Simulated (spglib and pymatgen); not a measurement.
## La4Ho11S22 in C2/m

```cif
data_Ho22La8S44
_chemical_formula_sum 'La8 Ho22 S44'
_space_group_name_H-M_alt 'C2/m'
_space_group_IT_number 12
_space_group_name_Hall '-C 2y'
_cell_length_a 39.36239
_cell_length_b 3.97801
_cell_length_c 11.40314
_cell_angle_alpha 90.000
_cell_angle_beta 91.445
_cell_angle_gamma 90.000
loop_
_atom_site_label
_atom_site_type_symbol
_atom_site_symmetry_multiplicity
_atom_site_Wyckoff_symbol
_atom_site_fract_x
_atom_site_fract_y
_atom_site_fract_z
_atom_site_occupancy
La1 La 4 i 0.10410 0.00000 0.01200 1
La2 La 4 i 0.36710 0.00000 0.34710 1
Ho1 Ho 4 i 0.29790 0.50000 0.05800 1
Ho2 Ho 4 i 0.46200 0.00000 0.27120 1
Ho3 Ho 4 i 0.15770 0.50000 0.30150 1
Ho4 Ho 4 i 0.26390 0.00000 0.35190 1
Ho5 Ho 4 i 0.06930 0.00000 0.36040 1
Ho6 Ho 2 a 0.00000 0.00000 0.00000 1
S1 S 4 i 0.08720 0.00000 0.75170 1
S2 S 4 i 0.18900 0.00000 0.69190 1
S3 S 4 i 0.27990 0.00000 0.59010 1
S4 S 4 i 0.44570 0.00000 0.49540 1
S5 S 4 i 0.13440 0.00000 0.45290 1
S6 S 4 i 0.09290 0.50000 0.21270 1
S7 S 4 i 0.45330 0.00000 0.03150 1
S8 S 4 i 0.35050 0.00000 0.09120 1
S9 S 4 i 0.16850 0.00000 0.15190 1
S10 S 4 i 0.00770 0.00000 0.23890 1
S11 S 4 i 0.25530 0.00000 0.11890 1
```

Do the factor-group analysis of the Γ-point phonons.

Point group 2/m, 37 atoms in the primitive cell, 111 modes. Γ = 36Ag + 18Bg + 19Au + 38Bu. Acoustic: Au + 2Bu. IR active: 18Au + 36Bu. Raman active: 36Ag + 18Bg. Silent: none. (Labels as in phonopy's character tables, standard setting.)

Coordinates from mp-1199201 of the Materials Project (computed, not measured). Worked out with spglib and pymatgen to 0.01 Å.
